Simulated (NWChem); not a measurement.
C$_{2}$H$_{5}$FTe; SMILES F[Te]CC

```xyz
9

Te     0.2297    -0.5989     0.0463
F     -1.7005    -0.3644    -0.1390
C      0.6044     1.4510    -0.4966
C     -0.1895     2.4266     0.3483
H      0.3683     1.5391    -1.5667
H      1.6947     1.5745    -0.3834
H      0.1158     2.3907     1.4045
H     -1.2632     2.1934     0.2983
H     -0.0468     3.4566    -0.0181
```
Atoms are numbered in this order, from 1.

Program: NWChem. Coordinates come from a PBE0/def2-SVP optimisation. Not confirmed as a minimum by frequencies. def2 effective core potentials on Te; no spin-orbit coupling. Ions are spin-unrestricted doublets at the neutral geometry; other ion states weren't tried.

For level PBE/def2-SVP:

```yaml
vertical ionisation energy, ΔSCF (eV): 8.11
"−ε(HOMO) (eV)": 4.82
```

**Question.** What are these values for level B3LYP/def2-SVP?

**Answer.** The vertical ionisation energy, ΔSCF (eV) is 8.34 and the −ε(HOMO) (eV) is 5.77.
